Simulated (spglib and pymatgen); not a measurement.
Space group Fm-3m (No. 225); a = 10.3791 Å, b = 10.3791 Å, c = 10.3791 Å, α = 90.00°, β = 90.00°, γ = 90.00°

| atom | site | symmetry | x | y | z |
|---|---|---|---|---|---|
| K | 8c | -43m | 0.2500 | 0.2500 | 0.2500 |
| Li | 4b | m-3m | 0.5000 | 0.5000 | 0.5000 |
| Dy | 4a | m-3m | 0.0000 | 0.0000 | 0.0000 |
| Cl | 24e | 4m.m | 0.0000 | 0.0000 | 0.2529 |

Generate every atomic position in the conventional cell.

40 atoms, in fractional coordinates:

```
atom       x       y       z
----  ------  ------  ------
K     0.2500  0.2500  0.2500
K     0.2500  0.2500  0.7500
K     0.2500  0.7500  0.2500
K     0.2500  0.7500  0.7500
K     0.7500  0.2500  0.2500
K     0.7500  0.2500  0.7500
K     0.7500  0.7500  0.2500
K     0.7500  0.7500  0.7500
Li    0.0000  0.0000  0.5000
Li    0.0000  0.5000  0.0000
Li    0.5000  0.0000  0.0000
Li    0.5000  0.5000  0.5000
Dy    0.0000  0.0000  0.0000
Dy    0.0000  0.5000  0.5000
Dy    0.5000  0.0000  0.5000
Dy    0.5000  0.5000  0.0000
Cl    0.0000  0.0000  0.2529
Cl    0.0000  0.0000  0.7471
Cl    0.0000  0.2471  0.5000
Cl    0.0000  0.2529  0.0000
Cl    0.0000  0.5000  0.2471
Cl    0.0000  0.5000  0.7529
Cl    0.0000  0.7471  0.0000
Cl    0.0000  0.7529  0.5000
Cl    0.2471  0.0000  0.5000
Cl    0.2471  0.5000  0.0000
Cl    0.2529  0.0000  0.0000
Cl    0.2529  0.5000  0.5000
Cl    0.5000  0.0000  0.2471
Cl    0.5000  0.0000  0.7529
Cl    0.5000  0.2471  0.0000
Cl    0.5000  0.2529  0.5000
Cl    0.5000  0.5000  0.2529
Cl    0.5000  0.5000  0.7471
Cl    0.5000  0.7471  0.5000
Cl    0.5000  0.7529  0.0000
Cl    0.7471  0.0000  0.0000
Cl    0.7471  0.5000  0.5000
Cl    0.7529  0.0000  0.5000
Cl    0.7529  0.5000  0.0000
```

Coordinates from mp-1111259 of the Materials Project (computed, not measured). Worked out with spglib and pymatgen to 0.01 Å.
